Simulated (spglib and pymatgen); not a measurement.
# Si$_{3}$CCl$_{8}$: one structure

```
CELL_PARAMETERS angstrom
      9.04004     0.00000     0.00000
     -1.99355     9.27932     0.00000
     -4.17199    -2.08035     8.43304
ATOMIC_POSITIONS crystal
  Si 0.97970 0.29190 0.22780
  Si 0.02030 0.70810 0.77220
  Si 0.89780 0.56580 0.40510
  Si 0.10220 0.43420 0.59490
  Si 0.70540 0.21940 0.34130
  Si 0.29460 0.78060 0.65870
  C  0.08720 0.63560 0.61880
  C  0.91280 0.36440 0.38120
  Cl 0.67070 0.57790 0.39630
  Cl 0.32930 0.42210 0.60370
  Cl 0.91630 0.67400 0.24030
  Cl 0.08370 0.32600 0.75970
  Cl 0.72220 0.00800 0.30310
  Cl 0.27780 0.99200 0.69690
  Cl 0.50360 0.76790 0.85310
  Cl 0.49640 0.23210 0.14690
  Cl 0.64410 0.23520 0.52190
  Cl 0.35590 0.76480 0.47810
  Cl 0.08530 0.12260 0.28230
  Cl 0.91470 0.87740 0.71770
  Cl 0.77380 0.21540 0.00570
  Cl 0.22620 0.78460 0.99430
  Cl 0.15590 0.44610 0.20340
  Cl 0.84410 0.55390 0.79660
```

**Question.** Compute the reciprocal basis b1, b2, b3 (a_i·b_j = 2π δ_ij).

**Answer.** rows in 1/Å:
```
0.6950  0.1493  0.3807
0.0000  0.6771  0.1670
0.0000  0.0000  0.7451
```

Zone volume 0.3506 Å⁻³.

**Question.** Reduce the Γ-centred 6×4×4 Monkhorst–Pack mesh by symmetry and time reversal: how many points are left?

**Answer.** 52 of 96.

The structure is the DFT-relaxed one (GGA, GGA+U or r2SCAN) of Materials Project entry mp-28813. Worked out with spglib and pymatgen to 0.01 Å.
